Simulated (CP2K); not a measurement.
The C K edge of methylthiocyclopropane was computed by TDDFT (CP2K XAS_TDP, aug-cc-pVDZ, TDA) at these levels: PBEh(45%), PBEh(45%) + GW2X and PBEh(60%). The first three lines of C1 (bonded to S and 3 H) with a strength over 0.0015, energy in eV and strength:

| run | first | second | third |
| --- | --- | --- | --- |
| 1 | 288.11 (0.052) | 289.12 (0.008) | 289.67 (0.036) |
| 2 | 283.95 (0.031) | 284.41 (0.015) | 285.08 (0.021) |
| 3 | 289.87 (0.030) | 290.34 (0.015) | 291.01 (0.020) |

Q: Which run is which?

Run 1: PBEh(60%) (60 % exact exchange). Run 2: PBEh(45%) (45 % exact exchange). Run 3: PBEh(45%) + GW2X (45 % exact exchange). Self-interaction lifts the core level, so the uncorrected lines rise with the share of exact exchange. The GW2X run keeps the spacings of its parent: 0.47 eV between the first two lines in run 3, 0.46 eV in run 2. Its shift is +5.92 eV, since the Kohn–Sham level at this share of exchange lies that far above the quasiparticle level.

Measured cost of this study's runs, whether or not they are used above (CP2K, core-level spectrum, C4H8S, 13 atoms, basis aug-cc-pVDZ), all on 2 threads of Arm Neoverse V1, shared host:

| level | runs | wall time |
| --- | --- | --- |
| PBEh(45%), all-electron | 2 | 37 to 82 s each |
| PBEh(60%), all-electron | 1 | 82 s |

[Hosts, paths, dates, database ids (printed as entryN), source tags and the programs' standing remarks are cut or masked in the printed files.]
